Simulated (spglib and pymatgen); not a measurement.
Al₄CdO₇: one structure

```
Al4CdO7
1.0
    6.31897    -4.42962     0.00000
    6.31897     4.42962     0.00000
   -1.45044     0.00000     5.22039
Al Cd O
8 2 14
Direct
  0.07454   0.24172   0.81517
  0.92546   0.75828   0.18483
  0.75828   0.92546   0.68483
  0.24172   0.07454   0.31517
  0.68395   0.56115   0.73833
  0.31605   0.43885   0.26167
  0.43885   0.31605   0.76167
  0.56115   0.68395   0.23833
  0.20936   0.79064   0.75000
  0.79064   0.20936   0.25000
  0.47134   0.52866   0.75000
  0.52866   0.47134   0.25000
  0.05005   0.17937   0.09497
  0.94995   0.82063   0.90503
  0.82063   0.94995   0.40503
  0.17937   0.05005   0.59497
  0.86595   0.36729   0.64838
  0.13405   0.63271   0.35162
  0.63271   0.13405   0.85162
  0.36729   0.86595   0.14838
  0.74988   0.64212   0.07137
  0.25012   0.35788   0.92863
  0.35788   0.25012   0.42863
  0.64212   0.74988   0.57137
```

### Question
Give the reciprocal lattice vectors (with 2π) and the volume of the Brillouin zone.

### Answer
rows in 1/Å:
```
 0.4972  -0.7092   0.1381
 0.4972   0.7092   0.1381
 0.0000   0.0000   1.2036
```

Zone volume 0.8488 Å⁻³.

### Question
Reduce the Γ-centred 3×3×5 Monkhorst–Pack mesh by symmetry and time reversal: how many points are left?

### Answer
16 of 45.

Structure: Materials Project mp-1190488, relaxed with DFT. (spglib and pymatgen; tolerance 0.01 Å.)
